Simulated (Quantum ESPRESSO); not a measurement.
**GaAs1-xSbx: energy of mixing**

What does it cost to mix the two end members?

Calculated with Quantum ESPRESSO 7.5, PBEsol, GBRV 1.5 ultrasoft potentials, cutoff 680 eV, Fermi–Dirac smearing 0.02 eV, k-mesh 4×4×4, no spin polarisation, no spin-orbit coupling.

Each composition is one ordered cell of the zinc blende structure with 8 sites to fill (x is the share of Sb on the As sites), chosen so that its near-neighbour pairs are as close to random as the cell allows, with cell and atoms relaxed. The cell at x = 0.125: a = 8.0901 Å, b = 8.0901 Å, c = 8.0901 Å, α = 60.00°, β = 60.00°, γ = 60.00°.

```csv
atom,x,y,z
Sb,0.3750,0.3750,0.3750
As,0.3750,0.3750,0.8750
As,0.3750,0.8750,0.3750
As,0.3750,0.8750,0.8750
As,0.8750,0.3750,0.3750
As,0.8750,0.3750,0.8750
As,0.8750,0.8750,0.3750
As,0.8750,0.8750,0.8750
Ga,0.9997,0.9997,0.9997
Ga,0.9997,0.9997,0.5008
Ga,0.9997,0.5008,0.9997
Ga,0.9865,0.5045,0.5045
Ga,0.5008,0.9997,0.9997
Ga,0.5045,0.9865,0.5045
Ga,0.5045,0.5045,0.9865
Ga,0.5045,0.5045,0.5045
```

```csv
x,formula,space group,mixing energy for each mixed site (meV)
0,GaAs,F-43m,0.0
0.125,Ga8SbAs7,F-43m,32.0
0.25,Ga4SbAs3,Amm2,52.7
0.375,Ga8Sb3As5,R3m,64.6
0.625,Ga8Sb5As3,R3m,60.9
0.75,Ga4Sb3As,Amm2,46.3
0.875,Ga8Sb7As,F-43m,25.6
1,GaSb,F-43m,0.0
```

**Question.** Fit the trend and give the value at x = 0.5, a row left out above.

The law is y = (1 − x) y0 + x y1 − b x(1 − x). With w = x(1 − x) and δ the distance of each inner row from the straight line, b = −Σδw/Σw².

```csv
x,w,δ
0.125,0.1094,32.0
0.25,0.1875,52.7
0.375,0.2344,64.6
0.625,0.2344,60.9
0.75,0.1875,46.3
0.875,0.1094,25.6
```

Σδw = 54.28 and Σw² = 0.2041, so b = −266 meV. At x = 0.5 the law gives 66.5 meV. The run itself gives 64.5 meV, so the estimate misses by 2.0 meV; the fitted rows themselves lie up to 3.6 meV off the law.

The interaction parameter of a regular solution is Ω = −b = 266 meV for each mixed site. It is positive, and Ω/2k_B = 1543 K is the top of the miscibility gap in that model, a rough figure that leaves out vibrations, ordering and substrate strain.

One small ordered cell stands for each composition, so a random alloy may differ.

Measured cost of this study's runs, whether or not they are used above (Quantum ESPRESSO's pw.x, PBEsol, 16 atoms, k-mesh 4×4×4, cutoff 680.3 eV), on shared hosts:

| run | formula | hardware | wall time |
| --- | --- | --- | --- |
| cell relaxation, bands at fixed density and linear response | GaAs | 8 MPI ranks of Arm Neoverse V1 | 47 min |
| cell relaxation and bands at fixed density | Ga8SbAs7 | 8 MPI ranks of Arm Neoverse V1 | 16 min |
| cell relaxation and bands at fixed density | Ga4SbAs3 | 8 MPI ranks of Arm Neoverse V2 | 36 min |
| cell relaxation | Ga8Sb3As5 | 8 MPI ranks of Arm Neoverse V1 | 33 min |
| cell relaxation and bands at fixed density | Ga2SbAs | 8 MPI ranks of Arm Neoverse V2 | 48 min |
| cell relaxation | Ga8Sb5As3 | 8 MPI ranks of Arm Neoverse V1 | 32 min |
| cell relaxation and bands at fixed density | Ga4Sb3As | 8 MPI ranks of Arm Neoverse V1 | 62 min |
| cell relaxation | Ga8Sb7As | 4 MPI ranks of Arm Neoverse V1 | 38 min |
| cell relaxation and bands at fixed density | GaSb | 8 MPI ranks of Arm Neoverse V1 | 18 min |

[Logs are printed without paths, hosts, clocks, repeated set-up lines and the standing remarks that a program may print on its own settings, such as how far it seeks lower states.]
